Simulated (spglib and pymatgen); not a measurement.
**ZrTaC$_{2}$: a form to analyse**

```
CELL_PARAMETERS angstrom
      1.61628     0.93316     5.30647
     -1.61628     0.93316     5.30647
      0.00000    -1.86631     5.30647
ATOMIC_POSITIONS crystal
  Zr 0.00000 0.00000 0.00000
  Ta 0.50000 0.50000 0.50000
  C  0.75473 0.75473 0.75473
  C  0.24527 0.24527 0.24527
```

Problem. Convert this structure to an XYZ file.

Solution. 
```xyz
4
Lattice="1.6163 0.9332 5.3065 -1.6163 0.9332 5.3065 0.0000 -1.8663 5.3065" Properties=species:S:1:pos:R:3 pbc="T T T"
Zr     1.6163     0.9332     5.3065
Ta     0.0000     0.0000     7.9597
C      0.0000     0.0000    12.0148
C      0.0000     0.0000     3.9046
```

Structure: Materials Project mp-1215219, relaxed with DFT. Worked out with spglib and pymatgen to 0.01 Å.
